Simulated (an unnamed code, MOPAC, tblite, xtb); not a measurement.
Scan of CH3 (cation, charge +1), singlet: umbrella (inversion) coordinate, bond length relaxed. Scanned: angle between the C-H bonds and the threefold axis (90 = planar). Other coordinates (C-H bond length) were minimised at B3LYP/def2-TZVP.

Cartesian coordinates as functions of the variables (Å; names that start with a are angles):
```
C  0  0  0
H  r*sin(a)*cos(0*2*pi/3+0)  r*sin(a)*sin(0*2*pi/3+0)  0+r*cos(a)
H  r*sin(a)*cos(1*2*pi/3+0)  r*sin(a)*sin(1*2*pi/3+0)  0+r*cos(a)
H  r*sin(a)*cos(2*2*pi/3+0)  r*sin(a)*sin(2*2*pi/3+0)  0+r*cos(a)
```

Levels: PM3, restricted, heats of formation (MOPAC); GFN1-xTB (xtb); CASSCF(6,7)/cc-pVDZ (unnamed code); NEVPT2/cc-pVDZ = SC NEVPT2 on CASSCF(6,7)/cc-pVDZ, frozen core (unnamed code); GFN2-xTB, 300 K electronic temperature (tblite); FCI/cc-pVDZ = full CI/cc-pVDZ, frozen core (unnamed code).

Energies in kJ/mol, each method relative to its own lowest point.

| a / ° | PM3 | GFN1-xTB | CASSCF(6,7)/cc-pVDZ | NEVPT2/cc-pVDZ | GFN2-xTB | FCI/cc-pVDZ |
|---|---|---|---|---|---|---|
| 90 | 0.0 | 0.0 | 0.0 | 0.0 | 0.0 | 0.0 |
| 92.86 | 2.2 | 1.4 | 0.4 | 7.6 | 1.4 | 2.6 |
| 96.69 | 12.2 | 7.8 | 11.6 | 18.9 | 7.6 | 14.3 |
| 99.42 | 24.1 | 15.6 | 25.2 | 32.4 | 15.1 | 28.4 |
| 101.33 | 34.9 | 22.7 | 37.4 | 44.7 | 22.0 | 41.1 |
| 105.52 | 65.5 | 42.9 | 72.1 | 79.5 | 41.6 | 77.2 |
| 108.22 | 90.4 | 59.7 | 100.3 | 107.9 | 57.8 | 106.5 |
| 111.57 | 127.0 | 84.7 | 141.9 | 149.6 | 82.1 | 149.3 |
| 113.89 | 156.2 | 104.9 | 174.9 | 182.7 | 101.8 | 183.3 |
| 116.76 | 197.0 | 133.4 | 220.8 | 228.7 | 129.8 | 230.3 |
| 120.69 | 261.9 | 179.2 | 292.8 | 300.8 | 175.1 | 303.7 |
| 122.89 | 303.3 | 208.5 | 337.9 | 345.9 | 204.6 | 349.5 |
| 125.70 | 361.8 | 250.2 | 401.0 | 408.7 | 246.9 | 413.1 |
| 128.46 | 425.7 | 296.2 | 469.1 | 476.1 | 294.3 | 481.1 |
| 132 | 516.9 | 363.3 | 565.8 | 571.1 | 364.6 | 576.8 |

Question: Order the methods in the basis of the full CI by their root-mean-square error against it, after the best constant shift.

Answer: NEVPT2/cc-pVDZ 3.47, CASSCF(6,7)/cc-pVDZ 3.93 (kJ/mol).
